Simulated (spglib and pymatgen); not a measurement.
## Rb2W2O7 structure problem

Input:

```
CELL_PARAMETERS angstrom
      3.93828     0.00000     0.00000
      0.00000    14.20914     0.00000
     -0.04339     0.00000     6.08832
ATOMIC_POSITIONS crystal
  Rb 0.51010 0.82761 0.33051
  Rb 0.48990 0.17239 0.66949
  Rb 0.48990 0.32761 0.16949
  Rb 0.51010 0.67239 0.83051
  W  0.94792 0.43800 0.71614
  W  0.05208 0.56200 0.28386
  W  0.05208 0.93800 0.78386
  W  0.94792 0.06200 0.21614
  O  0.99538 0.18038 0.30478
  O  0.00462 0.81962 0.69522
  O  0.00462 0.68038 0.19522
  O  0.99538 0.31962 0.80478
  O  0.00517 0.92154 0.08730
  O  0.99483 0.07846 0.91270
  O  0.99483 0.42154 0.41270
  O  0.00517 0.57846 0.58730
  O  0.00000 0.50000 0.00000
  O  0.00000 0.00000 0.50000
  O  0.48990 0.44745 0.72348
  O  0.51010 0.55255 0.27652
  O  0.51010 0.94745 0.77652
  O  0.48990 0.05255 0.22348
```

### Question
Determine the space group and list the independent atoms.

### Answer
Monoclinic, point group 2/m, Pearson symbol mP22; the primitive cell holds 22 atoms. Sites, in one of the equivalent choices of origin:

Space group P2₁/c (No. 14); a = 3.9383 Å, b = 14.2091 Å, c = 6.0885 Å, α = γ = 90.00°, β = 90.41°

| atom | site | symmetry | x | y | z |
|---|---|---|---|---|---|
| Rb | 4e | 1 | 0.4899 | 0.3276 | 0.1695 |
| W | 4e | 1 | 0.0521 | 0.5620 | 0.2839 |
| O | 4e | 1 | 0.0046 | 0.6804 | 0.1952 |
| O | 4e | 1 | 0.0052 | 0.9215 | 0.0873 |
| O | 2c | -1 | 0.0000 | 0.0000 | 0.5000 |
| O | 4e | 1 | 0.4899 | 0.0525 | 0.2235 |

Structure: Materials Project mp-19144, relaxed with DFT. Analysis: spglib and pymatgen, 0.01 Å.
